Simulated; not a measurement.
Input and output of a self-consistent single point for a (100) slab of Cd (parent structure as set up here; 3 atoms in the cell) (unnamed code).

Computed with PBE (plane waves, PAW; the unnamed code).

```yaml
crystal:
  lattice:
    - [2.89270, 0.00000, 0.00000]
    - [0.00000, 2.89270, 0.00000]
    - [0.00000, 0.00000, 15.78540]
  atoms:
    - { symbol: Cd, position: [0.00000, 0.00000, 0.31675] }
    - { symbol: Cd, position: [0.00000, 0.00000, 0.50000] }
    - { symbol: Cd, position: [0.00000, 0.00000, 0.68325] }
```

Reference input (self-consistent single point, DFT, PBE, plane waves, default PAW files): basis.ecutwfc = 30.9 Ry; kpoints.mp_grid.grid = 8 8 1; hamiltonian.xc = pbe; hamiltonian.pseudopotentials = {kind: paw} (the program's default PAW files); scf.occupations.method = fermi_dirac; scf.occupations.width = 0.0073 Ry. This run's input differs from it in these lines:

Input for the unnamed code:
```diff
@@ -10,3 +10,3 @@
 basis:
-  ecutwfc: 30.9 Ry
+  ecutwfc: 21.7 Ry
 kpoints:
```

Log, with long lists cut:

```
SCF iter   1: F=—  HF=-24762.270695 eV  |F-HF|=—  |Δ(HF+E_count)|=         —  Δρ=5.52e-3  dr2=4.69e-2  ethr=1.77e-3  ⟨swp⟩=6.5  Hψ=2055  notcnv=0
all-band conjugate gradients solve this SCF's bands
preconditioner: auto → LDOS
SCF iter   2: F=—  HF=-24762.270260 eV  |F-HF|=—  |Δ(HF+E_count)|=   4.35e-4  Δρ=4.61e-3  dr2=3.75e-2  ethr=7.82e-5  ⟨swp⟩=2.5  Hψ=1172  notcnv=0  defer=3
SCF iter   3: F=—  HF=-24762.261911 eV  |F-HF|=—  |Δ(HF+E_count)|=   8.35e-3  Δρ=1.23e-3  dr2=1.92e-3  ethr=6.25e-5  ⟨swp⟩=2.7  Hψ=907  notcnv=0  defer=3
SCF iter   4: F=—  HF=-24762.261305 eV  |F-HF|=—  |Δ(HF+E_count)|=   6.05e-4  Δρ=1.09e-4  dr2=2.38e-5  ethr=3.20e-6  ⟨swp⟩=2.0  Hψ=952  notcnv=0  defer=2
SCF iter   5: F=—  HF=-24762.261255 eV  |F-HF|=—  |Δ(HF+E_count)|=   5.05e-5  Δρ=4.77e-5  dr2=3.16e-6  ethr=3.97e-8  ⟨swp⟩=2.0  Hψ=845  notcnv=0
SCF iter   6: F=—  HF=-24762.261255 eV  |F-HF|=—  |Δ(HF+E_count)|=   2.64e-7  Δρ=1.39e-5  dr2=3.36e-7  ethr=5.27e-9  ⟨swp⟩=2.1  Hψ=819  notcnv=0
SCF iter   7: F=-24762.261255 eV  HF=-24762.261255 eV  |F-HF|=1.57e-9  |Δ(HF+E_count)|=   8.57e-8  Δρ=3.71e-6  dr2=2.35e-8  ethr=1.67e-10  ⟨swp⟩=6.4  Hψ=2095  notcnv=0
SCF 1 converged in 7 iterations: F = -24762.261255 eV  dr2 = 2.35e-8
Free energy (F): -24762.261255 eV
Internal energy: -24762.238868 eV  (E = F + TS)
E sigma→0 (E₀):  -24762.250062 eV
Entropy (-TS):   -0.022386 eV (-7.462 meV/atom)
Fermi energy:    5.113100 eV
--- Forces (eV/Å), atoms counted from 1 ---
  atom   1  Cd     0.00000000     0.00000000    -0.26322011
  atom   2  Cd    -0.00000000     0.00000000     0.00000000
  atom   3  Cd     0.00000000     0.00000000     0.26322011
--- Stress (GPa, compression-positive) ---
        1.338544       0.000000       0.000000
        0.000000       1.338544       0.000000
        0.000000       0.000000       1.830868
  P = ⅓ Tr σ = 1.5027 GPa (15.027 kbar)
  The stress holds the Pulay correction. Without it, at fixed plane waves, as pw.x and ABINIT print it: P = -4.9695 GPa
```

The run converged in 7 iterations. Against the reference run the free energy rises by 160 meV/atom and the largest force moves little (0.260 to 0.263 eV/Å).

The starting cell was generated: these elements placed on a structure prototype, without a prior relaxation; it need not be a known phase or ordering of this composition. The slab is cut from that crystal, and its faces are unrelaxed. The cutoff lies below the one recommended for these files.
